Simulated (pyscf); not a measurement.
This saddle point was located with ωB97X-D3(BJ)/def2-SVP in PySCF.

```xyz
6

I     -0.1269     2.3952    -0.8883
Si     0.3755     0.0460    -0.0613
I      0.3326     0.3144     2.3487
H     -0.9037    -0.3202    -0.8219
H      1.7223    -0.1144    -0.6585
H      0.1328    -1.5447     0.0672
```
Charge 0, spin multiplicity 2.

Surface: doublet, charge 0. Lowest wavenumbers (cm⁻¹): 540i, 79, 276, 315, 392.

Problem. What reaction is this the transition state of?

Solution. I–SiH₂–I + H atom (H•) ⇌ I• + H₃Si–I, a substitution at Si read from left to right: I–Si broken and H–Si formed. At ωB97M-D3(BJ)/def2-TZVP it lies +7.3 kcal/mol from the left side and +25.2 kcal/mol from the right (each side as separated species at their lowest minima found). This is the saddle that the search found; another between the same sides may lie lower. The angle at the attacked Si is 155°. Left out: the spin-orbit lowering of I, which is large for Br, Se, Te and I. Elements past Kr carry the def2 core potentials, without spin-orbit coupling.
